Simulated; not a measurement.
**TiSi: one structure**

```yaml
crystal:
  lattice:
    - [1.76119, -4.70014, 0.00000]
    - [1.76119, 4.70014, 0.00000]
    - [0.00000, 0.00000, 3.60727]
  atoms:
    - { symbol: Si, position: [0.58343, 0.41657, 0.75000] }
    - { symbol: Si, position: [0.41657, 0.58343, 0.25000] }
    - { symbol: Ti, position: [0.85577, 0.14423, 0.75000] }
    - { symbol: Ti, position: [0.14423, 0.85577, 0.25000] }
```

**Question.** Write the same structure as an XYZ file.

**Answer.** 
```xyz
4
Lattice="1.7612 -4.7001 0.0000 1.7612 4.7001 0.0000 0.0000 0.0000 3.6073" Properties=species:S:1:pos:R:3 pbc="T T T"
Si     1.7612    -0.7842     2.7055
Si     1.7612     0.7842     0.9018
Ti     1.7612    -3.3443     2.7055
Ti     1.7612     3.3443     0.9018
```

Cell and atoms are relaxed ones (PBE, not spin-polarised, no dispersion term). This is a model phase: the elements were set into a structure type, and it need not exist. Worked out with spglib and pymatgen to 0.01 Å.
